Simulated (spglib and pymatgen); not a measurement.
## CdAg2GeS4: one structure

Here is the system:

```yaml
crystal:
  lattice:
    - [7.78800, 0.00000, 0.00000]
    - [0.00000, 7.04452, 0.00000]
    - [0.00000, 0.00000, 6.63618]
  atoms:
    - { symbol: Cd, position: [0.00000, 0.14454, 0.01579] }
    - { symbol: Cd, position: [0.50000, 0.85546, 0.51579] }
    - { symbol: Ag, position: [0.24298, 0.32376, 0.49470] }
    - { symbol: Ag, position: [0.25702, 0.67624, 0.99470] }
    - { symbol: Ag, position: [0.75702, 0.32376, 0.49470] }
    - { symbol: Ag, position: [0.74298, 0.67624, 0.99470] }
    - { symbol: Ge, position: [0.50000, 0.17374, 0.01210] }
    - { symbol: Ge, position: [0.00000, 0.82626, 0.51210] }
    - { symbol: S, position: [0.00000, 0.81988, 0.17662] }
    - { symbol: S, position: [0.50000, 0.18012, 0.67662] }
    - { symbol: S, position: [0.76847, 0.66634, 0.61911] }
    - { symbol: S, position: [0.73153, 0.33366, 0.11911] }
    - { symbol: S, position: [0.23153, 0.66634, 0.61911] }
    - { symbol: S, position: [0.26847, 0.33366, 0.11911] }
    - { symbol: S, position: [0.00000, 0.12116, 0.63097] }
    - { symbol: S, position: [0.50000, 0.87884, 0.13097] }
```

Problem. Find the space group, the conventional cell and the occupied Wyckoff positions.

Solution. Orthorhombic, point group mm2, Pearson symbol oP16; the primitive cell holds 16 atoms. Sites, in one of the equivalent choices of origin:

Space group Pmn2₁ (No. 31); a = 7.788 Å, b = 7.045 Å, c = 6.636 Å, α = β = γ = 90.00°

```tsv
atom	site	symmetry	x	y	z
Cd	2a	m..	0.0000	0.1445	0.0158
Ag	4b	1	0.2430	0.3238	0.4947
Ge	2a	m..	0.5000	0.1737	0.0121
S	2a	m..	0.0000	0.8199	0.1766
S	4b	1	0.2685	0.3337	0.1191
S	2a	m..	0.0000	0.1212	0.6310
```

The structure is the DFT-relaxed one (GGA, GGA+U or r2SCAN) of Materials Project entry mp-554105. Analysis: spglib and pymatgen, 0.01 Å.
